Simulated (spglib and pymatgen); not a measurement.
**LiC$_{12}$ in P6/mmm**

Space group P6/mmm (No. 191); a = 4.279 Å, b = 4.279 Å, c = 7.027 Å, α = 90.00°, β = 90.00°, γ = 120.00°

```
atom  site  symmetry       x       y       z
----  ----  --------  ------  ------  ------
Li      1a     6/mmm  0.0000  0.0000  0.0000
C      12n       ..m  0.3332  0.3332  0.2645
```

Q: What layers does a cut along (001) meet, and what is the surface unit cell?

A: Surface mesh 4.279 Å × 4.279 Å, angle 120.0°, area 15.86 Å². The stacking repeats (up to a lateral shift) every 7.027 Å. Layers (atoms within 0.1 Å grouped), per mesh:

| layer | height (Å) | atoms | gap to next (Å) |
|---|---|---|---|
| 1 | 0.00 | C6 | 1.86 |
| 2 | 1.86 | Li | 1.86 |
| 3 | 3.72 | C6 | 3.31 |

The structure is the DFT-relaxed one (GGA, GGA+U or r2SCAN) of Materials Project entry mp-1021323. (spglib and pymatgen; tolerance 0.01 Å.)
